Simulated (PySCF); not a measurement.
Gas-phase reaction: 2 Ga(CH3)3 → GaH(CH3)2 + GaH + C4H10 (isobutane)

Computed with PySCF and rigid-rotor harmonic-oscillator thermochemistry at 1 bar. † marks an energy on the PBE0/def2-TZVP geometry and frequencies; other levels use their own. MP2 and CCSD(T) freeze the core. 6-31G* has spherical d functions here. All species are closed-shell singlets. B3LYP is the form with VWN-RPA correlation. Ga: all electrons, no relativistic terms. GaH(CH3)2, GaH: computed as isolated molecules; such fragments, hydroxides, amides, oligomers or adducts are transient or little studied in the gas. MP2 isn't extrapolated to the basis-set limit. CCSD(T) isn't extrapolated to the basis-set limit.

CCSD(T)/def2-SVP† gives ΔH°(298 K) = 110 kJ.

What do MP2/def2-TZVPP†, B3LYP/6-31G*, r2SCAN/def2-TZVP† give?

MP2/def2-TZVPP†: 191 kJ; B3LYP/6-31G*: 100 kJ; r2SCAN/def2-TZVP†: 168 kJ. For scale, ΔH°(298 K) is 110 kJ at this level, 145 kJ at ωB97M-V/def2-TZVP†, and runs from 89 to 191 kJ over the 17 levels computed.
